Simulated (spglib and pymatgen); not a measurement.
Space group P2₁/m (No. 11); a = 7.838 Å, b = 5.935 Å, c = 8.603 Å, α = γ = 90.00°, β = 110.94°

```json
[
 {"atom": "Na", "site": "2e", "symmetry": "m", "x": "0.1594", "y": "0.2500", "z": "0.0938"},
 {"atom": "Na", "site": "2e", "symmetry": "m", "x": "0.7812", "y": "0.2500", "z": "0.2470"},
 {"atom": "Cr", "site": "2d", "symmetry": "-1", "x": "0.5000", "y": "0.5000", "z": "0.5000"},
 {"atom": "Cr", "site": "2e", "symmetry": "m", "x": "0.4947", "y": "0.7500", "z": "0.1663"},
 {"atom": "Cr", "site": "2e", "symmetry": "m", "x": "0.0680", "y": "0.7500", "z": "0.3219"},
 {"atom": "O", "site": "4f", "symmetry": "1", "x": "0.4429", "y": "0.0193", "z": "0.7051"},
 {"atom": "O", "site": "4f", "symmetry": "1", "x": "0.0011", "y": "0.0243", "z": "0.7951"},
 {"atom": "O", "site": "2e", "symmetry": "m", "x": "0.3133", "y": "0.7500", "z": "0.4191"},
 {"atom": "O", "site": "2e", "symmetry": "m", "x": "0.3520", "y": "0.2500", "z": "0.4102"},
 {"atom": "O", "site": "2e", "symmetry": "m", "x": "0.2760", "y": "0.7500", "z": "0.0592"},
 {"atom": "O", "site": "2e", "symmetry": "m", "x": "0.6076", "y": "0.7500", "z": "0.0408"},
 {"atom": "O", "site": "2e", "symmetry": "m", "x": "0.0176", "y": "0.2500", "z": "0.5330"}
]
```

Primitive lattice vectors (Å):
```
 7.8378   0.0000   0.0000
 0.0000   5.9351   0.0000
-3.0748   0.0000   8.0344
```

Question: Give the reciprocal lattice vectors (with 2π) and the volume of the Brillouin zone.

Answer: rows in 1/Å:
```
0.8016  0.0000  0.3068
0.0000  1.0586  0.0000
0.0000  0.0000  0.7820
```

Zone volume 0.6637 Å⁻³.

Question: Reduce the Γ-centred 6×8×6 Monkhorst–Pack mesh by symmetry and time reversal: how many points are left?

Answer: 100 of 288.

Structure: Materials Project mp-726718, relaxed with DFT. Analysis: spglib and pymatgen, 0.01 Å.
